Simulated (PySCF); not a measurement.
Gas-phase reaction: CCl₄ + 3 C₃H₈ = 4 CH₃Cl + 3 C₂H₄

Method: PySCF energies (xtb for GFN2) plus ideal-gas RRHO corrections (1 bar). The comparison is the NASA 1993 polynomial table, which mixes measured and estimated data. † marks an energy on the PBE0/def2-TZVP geometry and frequencies; other levels use their own. CCSD(T) freezes the core. All species are closed-shell singlets. CCSD(T) isn't extrapolated to the basis-set limit; its ΔH°(298 K) is 279.9 kJ in def2-SVP and 231.7 kJ in def2-TZVPP. The harmonic model lacks anharmonicity and excited electronic states, which grow with temperature; levels with a mode under 35 cm⁻¹ are left out. Internal rotation in C₃H₈ is treated as a harmonic vibration of one conformer, which makes the entropy rough.

ΔH° and ΔS° at 298 K: table 239 kJ, 474 J/K; BLYP/def2-TZVP† 135 kJ, 478 J/K; CCSD(T)/def2-TZVPP† 232 kJ, 478 J/K; GFN2-xTB 403 kJ, 471 J/K.

Problem. With the heat capacities included, give log10 K at 600, 800, 1200, 1400, 1600 K for each.

Solution. 
| T (K) | table | BLYP/def2-TZVP† | CCSD(T)/def2-TZVPP† | GFN2-xTB |
|---|---|---|---|---|
| 600 | 3.7 | 13.0 | 4.7 | -10.6 |
| 800 | 8.7 | 15.8 | 9.5 | -1.9 |
| 1200 | 13.5 | 18.3 | 14.1 | 6.5 |
| 1400 | 14.8 | 19.0 | 15.4 | 8.8 |
| 1600 | 15.8 | 19.4 | 16.2 | 10.5 |
Ten kJ in ΔG° is worth 0.87 decades in K at 600 K and 0.33 at 1600 K. Holding ΔH° and ΔS° at their 298 K values would give 16.9 (table), 20.6 (BLYP/def2-TZVP†), 17.4 (CCSD(T)/def2-TZVPP†) at 1600 K.
